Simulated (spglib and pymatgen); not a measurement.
```
CELL_PARAMETERS angstrom
      4.90953     0.00000     0.00000
      0.00000     4.90953     0.00000
      0.00000     0.00000     4.90953
ATOMIC_POSITIONS crystal
  Y  0.50000 0.00000 0.50000
  Y  0.00000 0.50000 0.50000
  Y  0.50000 0.50000 0.00000
  Pb 0.00000 0.00000 0.00000
  C  0.50000 0.50000 0.50000
```

Q: Compute the reciprocal basis b1, b2, b3 (a_i·b_j = 2π δ_ij).

A: rows in 1/Å:
```
1.2798  0.0000  0.0000
0.0000  1.2798  0.0000
0.0000  0.0000  1.2798
```

Zone volume 2.096 Å⁻³.

Q: How many irreducible k-points remain of a Γ-centred 5×5×5 mesh, with time reversal?

A: 10 of 125.

Coordinates from mp-21017 of the Materials Project (computed, not measured). Worked out with spglib and pymatgen to 0.01 Å.
